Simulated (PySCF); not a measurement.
Gas-phase reaction: 2 CH3GeH3 + 2 C2H2 (acetylene) → Ge2H6 + 2 C3H5 (allyl)

Method: PySCF energies plus ideal-gas RRHO corrections (1 bar). S°(298 K) at PBE0/def2-TZVP differs from the NASA 1993 table for C3H5 (allyl) (-17 J/mol/K); whether the harmonic model or the table's entry is off was not settled. † marks an energy on the PBE0/def2-TZVP geometry and frequencies; other levels use their own. MP2 and CCSD(T) freeze the core. Open shells (unrestricted): C3H5 (allyl) (multiplicity 2); the rest are closed-shell singlets. Ge: all electrons, no relativistic terms. MP2 isn't extrapolated to the basis-set limit; its ΔH°(298 K) is -0.3 kJ in def2-SVP and 31.2 kJ in def2-TZVPP. CCSD(T) isn't extrapolated to the basis-set limit; its ΔH°(298 K) is -71.6 kJ in def2-SVP and -42.1 kJ in def2-TZVPP. The harmonic model lacks anharmonicity and excited electronic states, which grow with temperature; levels with a mode under 35 cm⁻¹ are left out. Internal rotation in CH3GeH3, Ge2H6 is treated as a harmonic vibration of one conformer, which makes the entropy rough. Warning, spin contamination: C3H5 (allyl) (CCSD(T)/def2-TZVPP†, HF/def2-TZVP†, MP2/def2-SVP†).

```tsv
level	ΔE electronic, kJ	ΔH°(298 K), kJ	ΔS°(298 K), J/K	ΔG°(1400 K), kJ
CCSD(T)/def2-TZVPP†	-51	-42	-124	137
HF/def2-TZVP†	-181	-172	-124	7
M06-2X/def2-TZVP†	-48	-39	-124	140
MP2/def2-SVP†	-9	0	-124	179
PBE0/def2-SVP†	-157	-148	-124	30
PBE0/def2-TZVP	-130	-122	-124	57
```
ΔH° is lowest at HF/def2-TZVP† and highest at MP2/def2-SVP†. No reference value is set beside these.
